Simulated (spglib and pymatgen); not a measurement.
## CsTm(WO4)2: a form to analyse

Space group P-3m1 (No. 164); a = 5.9873 Å, b = 5.9873 Å, c = 8.1361 Å, α = 90.00°, β = 90.00°, γ = 120.00°

```
atom  site  symmetry       x       y       z
----  ----  --------  ------  ------  ------
Cs      1a      -3m.  0.0000  0.0000  0.0000
Tm      1b      -3m.  0.0000  0.0000  0.5000
W       2d       3m.  0.3333  0.6667  0.2668
O       6i       .m.  0.1690  0.3379  0.3372
O       2d       3m.  0.3333  0.6667  0.0518
```

**Question.** Which reflections appear in the electron diffraction pattern down [010]?

**Answer.** one of each Friedel pair, out to 0.49 1/Å (kinematic intensities, thin crystal, no double diffraction; above 0.5 % of the strongest):

| hkl | g (1/Å) | d (Å) | I (%) |
|---|---|---|---|
| 001 | 0.123 | 8.136 | 1.8 |
| 100 | 0.193 | 5.185 | 17 |
| 101 | 0.229 | 4.373 | 69 |
| 1 0 -1 | 0.229 | 4.373 | 57 |
| 002 | 0.246 | 4.068 | 0.6 |
| 102 | 0.312 | 3.201 | 100 |
| 1 0 -2 | 0.312 | 3.201 | 49 |
| 003 | 0.369 | 2.712 | 37 |
| 201 | 0.405 | 2.470 | 10 |
| 2 0 -1 | 0.405 | 2.470 | 3.0 |
| 103 | 0.416 | 2.403 | 8.5 |
| 1 0 -3 | 0.416 | 2.403 | 16 |
| 202 | 0.457 | 2.186 | 87 |
| 2 0 -2 | 0.457 | 2.186 | 28 |
| 004 | 0.492 | 2.034 | 50 |

Structure: Materials Project mp-1213213, relaxed with DFT. (spglib and pymatgen; tolerance 0.01 Å.)
